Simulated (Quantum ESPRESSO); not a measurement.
## K$_{2}$LiBiF$_{6}$: field gradients at the nuclei

```
CELL_PARAMETERS angstrom
      0.00000     4.36058     4.36058
      4.36058     0.00000     4.36058
      4.36058     4.36058     0.00000
ATOMIC_POSITIONS crystal
  K  0.75000 0.75000 0.75000
  K  0.25000 0.25000 0.25000
  Li 0.50000 0.50000 0.50000
  Bi 0.00000 0.00000 0.00000
  F  0.74018 0.25982 0.25982
  F  0.25982 0.74018 0.74018
  F  0.25982 0.74018 0.25982
  F  0.74018 0.25982 0.74018
  F  0.25982 0.25982 0.74018
  F  0.74018 0.74018 0.25982
```
The geometry is a computed Materials Project entry, not a measured one. It is K2LiBiF6 in Fm-3m; whether this form has been observed was not checked. Stability against distortions was not tested.

Computed: field gradients by PBE PAW (JTH datasets; density from pw.x of a modified build of Quantum ESPRESSO, gradients reconstructed from it by a script), 22.5 Ha, k-mesh 5×5×5 through Γ.

| site | site symmetry | Vzz (a.u.) | η_Q | ∣C_Q∣ (MHz) |
|---|---|---|---|---|
| K (atoms 1, 2) | -43m | 0 | – | 0 (³⁹K) |
| Li (atom 3) | m-3m | 0 | – | 0 (⁷Li) |
| Bi (atom 4) | m-3m | 0 | – | 0 (²⁰⁹Bi) |
| F (atoms 5, 6, 7, 8, 9, 10) | 4mm | 0.506 | 0.00 | – |

Quadrupole moments taken as inputs (sizes, barn, from the tables of PySCF and pymatgen): ³⁹K 0.0585, ⁷Li 0.0401, ²⁰⁹Bi 0.516.

Convention: |Vzz| is the largest principal value, η_Q = (Vxx − Vyy)/Vzz, |C_Q| = |eQVzz/h|. Cores are frozen. Against all-electron runs on small test molecules, this scheme's |Vzz| missed by −6 to +4 % (−29 % in KF) on F.
